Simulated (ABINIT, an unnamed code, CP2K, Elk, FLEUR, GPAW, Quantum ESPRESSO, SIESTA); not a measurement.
# AgBr (Fm-3m, 2 atoms in the cell) computed with different codes at matched settings

Self-consistent single point, at a second geometry (lattice scaled by 0.98). First geometry:

```xyz
2
Lattice="0.0000 2.8233 2.8233 2.8233 0.0000 2.8233 2.8233 2.8233 0.0000" Properties=species:S:1:pos:R:3 pbc="T T T"
Ag     0.0000     0.0000     0.0000
Br     2.8233     2.8233     2.8233
```

Shared settings, as the unnamed code writes them: kpoints.mp_grid.grid = 8 8 8; scf.occupations.method = fixed. Potentials and cutoffs stand in the table.

```
code                                                                                                                                model  ΔF from the first geometry (meV/atom)  pressure (GPa)  gap on the mesh (eV)         cutoff
----------------  -----------------------------------------------------------------------------------------------------------------------  -------------------------------------  --------------  --------------------  -------------
unnamed                                                                                                            PBE, default PAW files                                   60.3            9.66                 0.682        30.9 Ry
CP2K                                                              PBE, GPW, DZVP-MOLOPT-PBE-GTH basis, GTH-PBE potentials (POTENTIAL_UZH)                                   68.3           10.76                 0.523    grid 500 Ry
Quantum ESPRESSO                                                                                PBE, PSlibrary PAW (PBE) pseudopotentials                                   62.1            9.14                 0.659          55 Ry
GPAW                                                                                         PBE, GPAW PAW datasets PBE (gpaw-data 1.0.1)                                   62.6            9.99                 0.661         600 eV
FLEUR                                                                        PBE, all-electron FLAPW (FLEUR), scalar-relativistic valence                                   61.6               –                 0.755  Kmax 4 1/bohr
Elk                                                                 PBE, all-electron FP-LAPW, Elk's shipped species files, LAPW+lo basis                                   60.3               –                 0.647     rgkmax 7.5
SIESTA            GGA PBE, numerical atomic orbitals DZP, PseudoDojo PBE standard norm-conserving potentials (rewritten from UPF to PSML)                                   39.0            7.17                 1.096    grid 400 Ry
ABINIT                                                                                                        PBE, PAW (JTH v2.0 PBE PAW)                                   60.9            9.76                 0.673         544 eV
```

For Quantum ESPRESSO (by 0.8 GPa) the energy change implies a higher mean pressure, against the two pressures, than for the other programs: a sign of finite-basis (Pulay) stress.

A dash marks a value that a program does not give, or that is left out as unsure.

Gaps are read on the mesh.

The spread over the programs that give each value: ΔF from the first geometry within 29.3 meV/atom; pressure within 3.59 GPa; gap on the mesh within 0.573 eV.

CP2K and SIESTA use small atom-centred bases, whose incompleteness enters pressures, forces and empty levels differently from a plane-wave cutoff. FLEUR and Elk treat all electrons, but the usual bases taken here (sphere radii, linearisation, local orbitals, empty states) were not tested for convergence, so the values are no reference for the others. The unnamed code's pressure is given at a fixed set of plane waves, as the other plane-wave codes print theirs; with its correction for the finite basis it is 9.70 GPa. In the pressure, CP2K (by 1.05) and SIESTA (by 2.53) lie more than 1 GPa from the median of the plane-wave programs. In the gap, CP2K (by 0.144) and SIESTA (by 0.429) lie more than 0.12 eV from the median of the plane-wave programs.

The starting cell comes from a database of computed structures (which also holds hypothetical and non-ambient phases and stackings), without a prior relaxation at this level. Its lattice was rescaled by a random factor within 2.5 % of one. For this run, on top of that: lattice scaled by 0.98.

Keys are those of the unnamed code.
